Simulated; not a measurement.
Input and output of a relaxation of the atoms for LaB6 (P4mm, 7 atoms in the cell).

Method: PBE (plane waves, PAW).

The change in words: one atom moved by 0.15 angstrom; relax: default → atoms; relax.f_tol: default → 0.002 eV/Å. Reference geometry:
```
LaB6
1.0
    4.14752     0.00000     0.00000
    0.00000     4.14752     0.00000
    0.00000     0.00000     4.14752
La B
1 6
Direct
  0.00000   0.00000   0.00000
  0.80100   0.50000   0.50000
  0.50000   0.19900   0.50000
  0.50000   0.80100   0.50000
  0.19900   0.50000   0.50000
  0.50000   0.50000   0.80100
  0.50000   0.50000   0.19900
```

Reference input (self-consistent single point, DFT, PBE, plane waves, default PAW files): basis.ecutwfc = 420 eV; kpoints.mp_grid.grid = 8 8 8; hamiltonian.xc = pbe; hamiltonian.pseudopotentials = {kind: paw} (the program's default PAW files); scf.occupations.method = fermi_dirac; scf.occupations.width = 0.1 eV. This run's input differs from it in these lines:

```diff
@@ -7,3 +7,3 @@
   atoms:
-    - { symbol: La, position: [0.000000, 0.000000, 0.000000] }
+    - { symbol: La, position: [0.000000, 0.000000, 0.036166] }
     - { symbol: B, position: [0.801000, 0.500000, 0.500000] }
@@ -23,2 +23,4 @@
   occupations: { method: fermi_dirac, width: 0.1 eV }
+relax:
+  f_tol: 0.002
 output:
```

Output, abridged:

```
   [... SCF lines of the steps left out ...]
relax step   1: F+E_penalty+E_count = -7189.45829024 eV  Δ(F+E_penalty+E_count) = +0.000e0 eV  max|allowed force component| = 8.491e-1 eV/Å  Δτ_max = 0.0000 Å  (6 SCF iters, dr2 threshold 1.00e-7 eV, accepted)
relax step   2: F+E_penalty+E_count = -7189.50577940 eV  Δ(F+E_penalty+E_count) = -4.749e-2 eV  max|allowed force component| = 4.334e-1 eV/Å  Δτ_max = 0.1950 Å  (5 SCF iters, dr2 threshold 4.51e-5 eV, accepted)
relax step   3: F+E_penalty+E_count = -7189.51923625 eV  Δ(F+E_penalty+E_count) = -1.346e-2 eV  max|allowed force component| = 3.728e-1 eV/Å  Δτ_max = 0.0657 Å  (5 SCF iters, dr2 threshold 1.17e-5 eV, accepted)
relax step   4: F+E_penalty+E_count = -7189.52323491 eV  Δ(F+E_penalty+E_count) = -3.999e-3 eV  max|allowed force component| = 2.370e-3 eV/Å  Δτ_max = 0.0070 Å  (4 SCF iters, dr2 threshold 3.62e-5 eV, accepted)
relax step   5: F+E_penalty+E_count = -7189.52323492 eV  Δ(F+E_penalty+E_count) = -1.183e-8 eV  max|allowed force component| = 2.596e-3 eV/Å  Δτ_max = 0.0000 Å  (3 SCF iters, accepted)
relax step   6: F+E_penalty+E_count = -7189.52323520 eV  Δ(F+E_penalty+E_count) = -2.801e-7 eV  max|allowed force component| = 2.990e-5 eV/Å  Δτ_max = 0.0001 Å  (3 SCF iters, accepted)
the relaxation is at rest under the 8 symmetry operations that the run kept from its start: a minimum is not shown …
Stability not checked: this state was not tested for a lower state beside it, because too few of the mixer's solves of this state at the end of the SCF gave a …
Free energy (F): -7189.523235 eV
Internal energy: -7189.497125 eV  (E = F + TS)
E sigma→0 (E₀):  -7189.510180 eV
Entropy (-TS):   -0.026110 eV (-3.730 meV/atom)
Fermi energy:    12.145698 eV
--- Forces (eV/Å), atoms counted from 1 ---
  atom   1  La    -0.00000000     0.00000000     0.00001757
   [... lines left out ...]
    - { symbol: B, position: [0.8002487150966807, 0.5, 0.505166553810213] }
    - { symbol: B, position: [0.5, 0.1997512849033192, 0.505166553810213] }
    - { symbol: B, position: [0.5, 0.8002487150966807, 0.505166553810213] }
    - { symbol: B, position: [0.1997512849033192, 0.5, 0.505166553810213] }
    - { symbol: B, position: [0.5, 0.5, 0.8054153793547859] }
    - { symbol: B, position: [0.5, 0.5, 0.20491791722533498] }
```

The run converged. 

Summary of the result:
- Free energy E − TS (on the zero of these files): -7189.5232 eV
- Fermi level (on the code's own zero): 12.15 eV
- Pressure: 0.95 GPa
- Relaxation steps: 6

The starting cell has typed, rounded lattice constants, without a prior relaxation at this level. Its lattice was rescaled by up to half a per cent. For this run, on top of that: one atom moved by 0.15 angstrom. The relaxation keeps the symmetry of its start, so its end need not be a minimum. The program's pressure includes its estimate of the finite-basis (Pulay) stress.

Cost on one core of a shared machine: roughly 60 s.

Keys are those of the program.
